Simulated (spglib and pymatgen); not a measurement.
Simulated powder pattern, Fe Kα, λ = 1.93735 Å (kinematic, ideal powder, no thermal factors, no anomalous dispersion; the 14 strongest lines at most, above 1 %, up to 2θ = 90°):

```tsv
2θ (°)	I/Imax (%)
29.67	23
36.83	45
42.46	12
42.71	23
45.23	77
50.30	100
50.74	72
52.86	12
57.44	33
61.60	12
70.03	15
73.98	8.2
83.44	23
83.78	19
```

Which structure gives this pattern?
(A) Gd(BIr)4, P4₂/n, origin choice 1 (No. 86), a = b = 7.6726 Å, c = 3.9855 Å, α = β = γ = 90.00°
(B) Gd(Co2B)6, R-3m, hexagonal axes (No. 166), a = b = 9.3528 Å, c = 7.3527 Å, α = β = 90.00°, γ = 120.00°
(C) Ce2(B2Rh3)3, P6/mmm (No. 191), a = b = 5.6253 Å, c = 8.5243 Å, α = β = 90.00°, γ = 120.00°
(D) Gd(BRh)4, P4₂/nmc, origin choice 1 (No. 137), a = b = 5.3505 Å, c = 7.4829 Å, α = β = γ = 90.00°

D, Gd(BRh)4, P4₂/nmc, origin choice 1 (No. 137), a = b = 5.3505 Å, c = 7.4829 Å, α = β = γ = 90.00°

Other candidates: Gd(BIr)4, DFT-relaxed, Materials Project mp-1106191; Ce2(B2Rh3)3, DFT-relaxed, Materials Project mp-1227070; Gd(Co2B)6, DFT-relaxed, Materials Project mp-645286.

Structure: Materials Project mp-1106078, relaxed with DFT. Worked out with spglib and pymatgen to 0.01 Å.
